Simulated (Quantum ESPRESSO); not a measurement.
```
LiRb2TlBr6
1.0
    0.00000     5.54100     5.54100
    5.54100     0.00000     5.54100
    5.54100     5.54100     0.00000
Rb Li Tl Br
2 1 1 6
Direct
  0.75000   0.75000   0.75000
  0.25000   0.25000   0.25000
  0.50000   0.50000   0.50000
  0.00000   0.00000   0.00000
  0.74846   0.25154   0.25154
  0.25154   0.74846   0.74846
  0.25154   0.74846   0.25154
  0.74846   0.25154   0.74846
  0.25154   0.25154   0.74846
  0.74846   0.74846   0.25154
```
The geometry is a computed Materials Project entry, not a measured one. It is Rb2LiTlBr6 in Fm-3m; whether this form has been observed was not checked. Stability against distortions was not tested.

A lattice sum over point charges, one formal value an element (Rb +1, Li +1, Tl +3, Br -1), with no Sternheimer factor, costs far less than a self-consistent run. Taken along the main axis of each site's self-consistent tensor, it gives:

| site | V along that axis, point charges (a.u.) |
|---|---|
| Br (atoms 5, 6, 7, 8, 9, 10) | 0.037 |

Task: How do the values of a PBE PAW density (pw.x of a modified build of Quantum ESPRESSO, JTH datasets) with the all-electron reconstruction of Petrilli and co-workers compare?

Result: 
```
site  Vzz, PAW (a.u.)  PAW over point charges
----  ---------------  ----------------------
Br              3.279                      89
```
  Cores are frozen. Against all-electron runs on small test molecules, this scheme's |Vzz| missed by −5 % on Br.
